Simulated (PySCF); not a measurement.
Gas-phase reaction: GeO + F₂O = GeF₂ + O₂

Computed with PySCF (xtb for GFN2) and rigid-rotor harmonic-oscillator thermochemistry at 1 bar. † marks an energy on the PBE0/def2-TZVP geometry and frequencies; other levels use their own. CCSD(T) freezes the core. 6-31G* has spherical d functions here. Open shells (unrestricted): O₂ (multiplicity 3); the rest are closed-shell singlets. GFN2 has no spin-polarisation term. Ge: all electrons, no relativistic terms. CCSD(T) isn't extrapolated to the basis-set limit; its ΔH°(298 K) is -531.4 kJ in def2-SVP and -522.0 kJ in def2-TZVPP. The harmonic model lacks anharmonicity and excited electronic states, which grow with temperature; levels with a mode under 35 cm⁻¹ are left out. Warning, large T1 diagnostic: GeO (CCSD(T)/def2-SVP†).

ΔH° and ΔS° at 298 K: BLYP/def2-TZVP† -496 kJ, 6 J/K; CCSD(T)/def2-SVP† -531 kJ, 6 J/K; GFN2-xTB -225 kJ, 13 J/K; HF/6-31G* -694 kJ, 6 J/K; M06-2X/def2-TZVP† -577 kJ, 6 J/K.

Question: With the heat capacities included, give log10 K (1 bar) at 1200, 1400, 1600, 1800, 2000 K from BLYP/def2-TZVP†, CCSD(T)/def2-SVP†, GFN2-xTB, HF/6-31G*, M06-2X/def2-TZVP†.

Answer: 
```
T (K)  BLYP/def2-TZVP†  CCSD(T)/def2-SVP†  GFN2-xTB  HF/6-31G*  M06-2X/def2-TZVP†
-----  ---------------  -----------------  --------  ---------  -----------------
1200              22.0               23.5      10.6       30.6               25.5
1400              18.9               20.2       9.2       26.3               21.9
1600              16.6               17.8       8.2       23.1               19.2
1800              14.8               15.8       7.4       20.6               17.2
2000              13.4               14.3       6.7       18.6               15.5
```
